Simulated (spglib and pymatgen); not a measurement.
```cif
data_AuCrTe4
_chemical_formula_sum 'Cr1 Te4 Au1'
_space_group_name_H-M_alt 'P2/m'
_space_group_IT_number 10
_space_group_name_Hall '-P 2y'
_cell_length_a 5.60790
_cell_length_b 4.04164
_cell_length_c 7.57307
_cell_angle_alpha 90.000
_cell_angle_beta 91.096
_cell_angle_gamma 90.000
loop_
_atom_site_label
_atom_site_type_symbol
_atom_site_symmetry_multiplicity
_atom_site_Wyckoff_symbol
_atom_site_fract_x
_atom_site_fract_y
_atom_site_fract_z
_atom_site_occupancy
Cr1 Cr 1 f 0.00000 0.50000 0.50000 1
Te1 Te 2 n 0.78514 0.50000 0.17000 1
Te2 Te 2 m 0.29731 0.00000 0.38394 1
Au1 Au 1 a 0.00000 0.00000 0.00000 1
```

Do the factor-group analysis of the Γ-point phonons.

Point group 2/m, 6 atoms in the primitive cell, 18 modes. Γ = 4Ag + 2Bg + 4Au + 8Bu. Acoustic: Au + 2Bu. IR active: 3Au + 6Bu. Raman active: 4Ag + 2Bg. Silent: none. (Labels as in phonopy's character tables, standard setting.)

Structure: Materials Project mp-12743, relaxed with DFT. Worked out with spglib and pymatgen to 0.01 Å.
